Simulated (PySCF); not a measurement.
Gas-phase reaction: 2 SiCl3F + 2 F2O + SiO → 3 SiCl2F2 + O3

Method: PySCF energies plus ideal-gas RRHO corrections (1 bar). † marks an energy on the PBE0/def2-TZVP geometry and frequencies; other levels use their own. MP2 and CCSD(T) freeze the core. 6-31G* has spherical d functions here. All species are closed-shell singlets. B3LYP is the form with VWN-RPA correlation. MP2 isn't extrapolated to the basis-set limit. CCSD(T) isn't extrapolated to the basis-set limit. Strong static correlation: O3. Warning, large T1 diagnostic: O3, SiO (CCSD(T)/def2-SVP†).

| level | ΔH°(298 K), kJ |
|---|---|
| B3LYP/6-31G* | [?] |
| B3LYP/def2-TZVP† | -1336 |
| CCSD(T)/def2-SVP† | -1321 |
| HF/6-31G* | -1374 |
| MP2/def2-SVP† | -1427 |
| MP2/def2-TZVPP† | -1490 |
| PBE/def2-SVP | [?] |
| PBE0/def2-QZVP† | [?] |
| LDA/def2-TZVP† | [?] |
| ωB97X-V/def2-TZVP† | -1355 |

Q: Some entries are withheld; supply them.

A: 
- B3LYP/6-31G*, ΔH°(298 K), kJ: -1294
- PBE/def2-SVP, ΔH°(298 K), kJ: -1261
- PBE0/def2-QZVP†, ΔH°(298 K), kJ: -1367
- LDA/def2-TZVP†, ΔH°(298 K), kJ: -1372
